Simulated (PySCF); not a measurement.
Gas-phase reaction: 2 BI3 = 3 I2 + 2 B

Method: PySCF energies (xtb for GFN2) plus ideal-gas RRHO corrections (1 bar). † marks an energy on the PBE0/def2-TZVP geometry and frequencies; other levels use their own. MP2 and CCSD(T) freeze the core. Open shells (unrestricted): B (multiplicity 2); the rest are closed-shell singlets. GFN2 has no spin-polarisation term. Spin-orbit splitting is ignored; it lowers the true energy and changes the entropy of B. I: scalar-relativistic def2 core potential, no spin-orbit coupling. MP2 isn't extrapolated to the basis-set limit. CCSD(T) isn't extrapolated to the basis-set limit.

| level | ΔH°(298 K), kJ |
|---|---|
| BLYP/def2-TZVP† | 1223 |
| CCSD(T)/def2-TZVPP† | 1312 |
| GFN2-xTB | [?] |
| MP2/def2-TZVPP† | [?] |
| PBE/def2-SVP | [?] |
| PBE0/def2-TZVP | 1337 |

Problem. Fill in the missing entries.

Solution. 
- GFN2-xTB, ΔH°(298 K), kJ: 1665
- MP2/def2-TZVPP†, ΔH°(298 K), kJ: 1434
- PBE/def2-SVP, ΔH°(298 K), kJ: 1403
